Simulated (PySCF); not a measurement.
Constitutional and geometric isomers with formula C2H3NO. Isolated molecules, 0 K electronic values unless said otherwise. One relaxed conformer stands for each flexible species; it need not be the lowest. Strings in code marks are SMILES.

The LUMO from two functionals at the same geometries (B3LYP-D3(BJ)/def2-TZVP), both in PySCF: PBE-D3(BJ)/def2-TZVP and B3LYP-D3(BJ)/def2-TZVP. B3LYP has the VWN-RPA correlation part, as in Gaussian. 

```tsv
species	PBE-D3(BJ)/def2-TZVP (eV)	B3LYP-D3(BJ)/def2-TZVP (eV)
`[H]/N=C/C=O` (N–C–C–O torsion 180°)	-3.54	-2.70
`N=C=CO`	-1.97	-1.16
`C(=C=O)N`	-2.24	-1.41
`C=NC=O` (C–N–C–O torsion 67°)	-2.71	-1.85
```

Over these rows, drawn at random from the members with no instability flagged (it was tested for open shells, ions and some series alone), PBE minus B3LYP-D3(BJ): mean -0.83 eV, from -0.86 eV to -0.80 eV.
